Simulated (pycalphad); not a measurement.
All values are pycalphad results on the COST 507 light-alloy database (1999) (1 atm), not direct measurements. These are 1990s assessments: newer ones move some temperatures and phases. Diffusion is slow at the low end, where real alloys seldom reach equilibrium.

Al-52.9Li (at.%): equilibrium cooling sequence

```tsv
T (°C)	phases above	phases below
702.4	liquid	ALLI + liquid
656.0	ALLI + liquid	ALLI
292.6	ALLI	AL2LI3 + ALLI
```

Changes were sought between steps of 50 K, so a narrower field can be missed.

Database names, with the compositions (at.%) that they take in these runs: ALLI: Li 51-53 Al 47-49; AL2LI3: Li 60 Al 40.
